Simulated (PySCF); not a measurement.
Gas-phase reaction: GeI4 + GeO → 2 GeI2 + O

Computed with PySCF and rigid-rotor harmonic-oscillator thermochemistry at 1 bar. † marks an energy on the PBE0/def2-TZVP geometry and frequencies. MP2 and CCSD(T) freeze the core. Open shells (unrestricted): O (multiplicity 3); the rest are closed-shell singlets. Spin-orbit splitting is ignored; it lowers the true energy and changes the entropy of O. I: scalar-relativistic def2 core potential, no spin-orbit coupling. Ge: all electrons, no relativistic terms. MP2 isn't extrapolated to the basis-set limit. CCSD(T) isn't extrapolated to the basis-set limit. Warning, large T1 diagnostic: GeO (CCSD(T)/def2-SVP†).

```
level               ΔH°(298 K), kJ
------------------  --------------
BLYP/def2-TZVP†                ___
CCSD(T)/def2-SVP†              ___
MP2/def2-SVP†                  498
MP2/def2-TZVPP†                541
PBE/def2-TZVP†                 447
PBE0/def2-SVP†                 405
r2SCAN/def2-TZVP†              441
LDA/def2-TZVP†                 ___
ωB97M-V/def2-TZVP†             ___
```

Question: What belongs in the gaps?

Answer: 
- BLYP/def2-TZVP†, ΔH°(298 K), kJ: 410
- CCSD(T)/def2-SVP†, ΔH°(298 K), kJ: 424
- LDA/def2-TZVP†, ΔH°(298 K), kJ: 551
- ωB97M-V/def2-TZVP†, ΔH°(298 K), kJ: 450
